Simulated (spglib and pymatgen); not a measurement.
Space group Im-3m (No. 229); a = b = c = 3.9120 Å, α = β = γ = 90.00°

```
atom  site  symmetry       x       y       z
----  ----  --------  ------  ------  ------
Tl      2a      m-3m  0.0000  0.0000  0.0000
```

Task: Expand the sites to the full conventional cell.

Result: 2 atoms, in fractional coordinates:

| atom | x | y | z |
|---|---|---|---|
| Tl | 0.0000 | 0.0000 | 0.0000 |
| Tl | 0.5000 | 0.5000 | 0.5000 |

Structure: Materials Project mp-39, relaxed with DFT. Worked out with spglib and pymatgen to 0.01 Å.
